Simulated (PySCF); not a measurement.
Gas-phase reaction: Hg + I₂ ⇌ HgI₂

Energies from PySCF, thermal terms from the rigid-rotor harmonic-oscillator model, ideal gas at 1 bar. † marks an energy on the PBE0/def2-TZVP geometry and frequencies. All species are closed-shell singlets. Hg, I: scalar-relativistic def2 core potential, no spin-orbit coupling.

M06-2X/def2-TZVP† gives ΔH°(298 K) = -130 kJ.

Q: What do ωB97M-V/def2-TZVP†, LDA/def2-TZVP†, PBE0/def2-QZVP† give?

A: ωB97M-V/def2-TZVP†: -148 kJ; LDA/def2-TZVP†: -158 kJ; PBE0/def2-QZVP†: -137 kJ. For scale, ΔH°(298 K) is -130 kJ at this level, -148 kJ at ωB97M-V/def2-TZVP†, and runs from -158 to -83 kJ over the 17 levels computed.
